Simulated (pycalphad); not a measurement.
Source of the numbers: pycalphad with the COST 507 light-alloy database (1999); pressure 1 atm. The data set is of 1999 and partly superseded. Amounts are mole fractions of atoms.

Task: Compare equilibrium and Scheil-Gulliver solidification of Al-4.384Zn-28.52Sn (wt.%).

Result: Both start at the liquidus, 612 °C. In full equilibrium the last liquid goes at 212 °C (range 400 K), and at 207 °C the alloy holds fcc + bct (Sn). With no diffusion in the solid (Scheil-Gulliver, steps of 2 K) the liquid lasts to an invariant point at 197 °C (range 415 K), where the last 0.09 of it freezes; the solid then holds fcc 0.90, bct (Sn) 0.09, hcp (Zn) 0.01.

| last step ahead of the change, T (°C) | liquid left there | liquid composition there (wt.%) | solids forming below it |
|---|---|---|---|
| 612 | 1.00 | 4.4 Zn, 28.5 Sn | fcc |
| 198 | 0.10 | 7.6 Zn, 92.1 Sn | bct (Sn) + fcc |
| 197 | 0.09 | 7.9 Zn, 91.8 Sn | bct (Sn) + fcc + hcp (Zn) |
Solids once formed stay as they are in this model, so peritectic reactions do not proceed; the changes are located to one step.
